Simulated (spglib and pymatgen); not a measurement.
Space group R-3, hexagonal axes (No. 148); a = 5.0493 Å, b = 5.0493 Å, c = 13.8078 Å, α = 90.00°, β = 90.00°, γ = 120.00°

```csv
atom,site,symmetry,x,y,z
Li,6c,3.,0.0000,0.0000,0.2978
Ni,3a,-3.,0.0000,0.0000,0.0000
Ni,3b,-3.,0.0000,0.0000,0.5000
F,18f,1,0.0288,0.3486,0.0773
```

Question: Compute the powder pattern for Ag Kα radiation (λ = 0.560885 Å).

Answer: Simulated powder pattern, Ag Kα, λ = 0.560885 Å (kinematic, ideal powder, no thermal factors, no anomalous dispersion; the 30 strongest lines at most, above 1 %, up to 2θ = 30°):

| 2θ (°) | d (Å) | I/Imax (%) | hkl |
|---|---|---|---|
| 6.99 | 4.603 | 1.7 | (0003) |
| 8.71 | 3.694 | 100 | (0 1 -1 2) |
| 11.88 | 2.709 | 42 | (1 0 -1 4) |
| 12.76 | 2.525 | 15 | (1 1 -2 0) |
| 14.56 | 2.213 | 29 | (2 -1 -1 3)+(1 1 -2 3) |
| 15.46 | 2.084 | 14 | (2 0 -2 2) |
| 17.47 | 1.847 | 22 | (0 2 -2 4) |
| 18.98 | 1.701 | 49 | (2 -1 -1 6)+(1 1 -2 6) |
| 20.10 | 1.607 | 17 | (1 2 -3 2)+(3 -2 -1 2) |
| 20.12 | 1.605 | 8.2 | (0 1 -1 8) |
| 21.69 | 1.491 | 18 | (2 1 -3 4)+(3 -1 -2 4) |
| 22.19 | 1.458 | 24 | (3 0 -3 0) |
| 23.89 | 1.355 | 6.2 | (2 0 -2 8) |
| 24.60 | 1.317 | 6.8 | (1 0 -1 10) |
| 24.70 | 1.311 | 3.6 | (1 1 -2 9)+(2 -1 -1 9) |
| 25.67 | 1.262 | 2.5 | (2 2 -4 0) |
| 26.33 | 1.231 | 1.1 | (3 0 -3 6)+(0 3 -3 6) |
| 26.64 | 1.217 | 2.4 | (2 2 -4 3)+(4 -2 -2 3) |
| 27.16 | 1.195 | 8.2 | (4 -1 -3 2)+(3 1 -4 2) |
| 27.18 | 1.194 | 6.7 | (3 -2 -1 8)+(1 2 -3 8) |
| 27.80 | 1.167 | 3.1 | (0 2 -2 10) |
| 28.21 | 1.151 | 2.6 | (0 0 0 12) |
| 28.37 | 1.144 | 4.9 | (4 -3 -1 4)+(1 3 -4 4) |
| 29.36 | 1.107 | 9.7 | (2 2 -4 6)+(4 -2 -2 6) |

The structure is the DFT-relaxed one (GGA, GGA+U or r2SCAN) of Materials Project entry mp-758501. Worked out with spglib and pymatgen to 0.01 Å.
